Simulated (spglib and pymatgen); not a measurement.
```yaml
crystal:
  lattice:
    - [3.80888, 0.00000, 0.00000]
    - [0.00000, 3.80888, 0.00000]
    - [0.00000, 0.00000, 3.80888]
  atoms:
    - { symbol: Mn, position: [0.00000, 0.00000, 0.00000] }
    - { symbol: Zn, position: [0.00000, 0.50000, 0.50000] }
    - { symbol: Zn, position: [0.50000, 0.00000, 0.50000] }
    - { symbol: Zn, position: [0.50000, 0.50000, 0.00000] }
```

Question: Compute the reciprocal basis b1, b2, b3 (a_i·b_j = 2π δ_ij).

Answer: rows in 1/Å:
```
1.6496  0.0000  0.0000
0.0000  1.6496  0.0000
0.0000  0.0000  1.6496
```

Zone volume 4.489 Å⁻³.

Question: How many irreducible k-points remain of a Γ-centred 6×6×6 mesh, with time reversal?

Answer: 20 of 216.

Question: Which high-symmetry points and path would a band plot use?

Answer: Several could match; the one computed here: the path of Hinuma et al. (seekpath, lattice type cP2): Γ–X, X–M, M–Γ, Γ–R, R–X, R–M.

```csv
point,k1,k2,k3
Γ,0.0000,0.0000,0.0000
X,0.0000,0.5000,0.0000
M,0.5000,0.5000,0.0000
R,0.5000,0.5000,0.5000
```

Structure: Materials Project mp-11504, relaxed with DFT. By spglib and pymatgen, symprec 0.01 Å.
